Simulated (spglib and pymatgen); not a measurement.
This cell was written in a non-standard basis with a shifted origin.

```xyz
16
Lattice="-0.6490 -5.4231 9.5100 -5.1708 0.9713 0.2010 3.8454 -9.0674 4.8236" Properties=species:S:1:pos:R:3 pbc="T T T"
F     -4.4599    -0.9562     1.5825
F     -2.0609    -5.1982     7.1818
F      2.1861    -9.2086     8.4581
F     -2.1017    -5.9843     9.9304
F     -0.8619   -10.3898    12.3688
F      0.3722    -4.6953     6.0421
F     -1.2349   -12.6682    13.7828
F     -2.4747    -8.2627    11.3445
F     -0.8210    -9.6036     9.6202
F      2.5248    -6.4408     3.7975
F      2.1575   -11.9872    10.5914
F     -0.4480    -7.3252     8.2061
K     -3.3909    -2.5727     3.8646
K      1.1172    -7.5921     6.1759
Nb    -1.4614    -7.7940     9.7753
Nb     3.0467   -12.8133    12.0866
```

Determine the space group and list the independent atoms.

Tetragonal, point group 4/mmm, Pearson symbol tP16; the primitive cell holds 16 atoms. Sites, in one of the equivalent choices of origin:

Space group P4₂/mcm (No. 132); a = 5.2651 Å, b = 5.2651 Å, c = 9.6204 Å, α = 90.00°, β = 90.00°, γ = 90.00°

| atom | site | symmetry | x | y | z |
|---|---|---|---|---|---|
| K | 2d | -42m | 0.5000 | 0.5000 | 0.2500 |
| Nb | 2a | m.mm | 0.0000 | 0.0000 | 0.0000 |
| F | 8o | ..m | 0.1840 | 0.1840 | 0.1407 |
| F | 4j | m.2m | 0.2605 | 0.2605 | 0.5000 |

The structure is the DFT-relaxed one (GGA, GGA+U or r2SCAN) of Materials Project entry mp-7571. (spglib and pymatgen; tolerance 0.01 Å.)
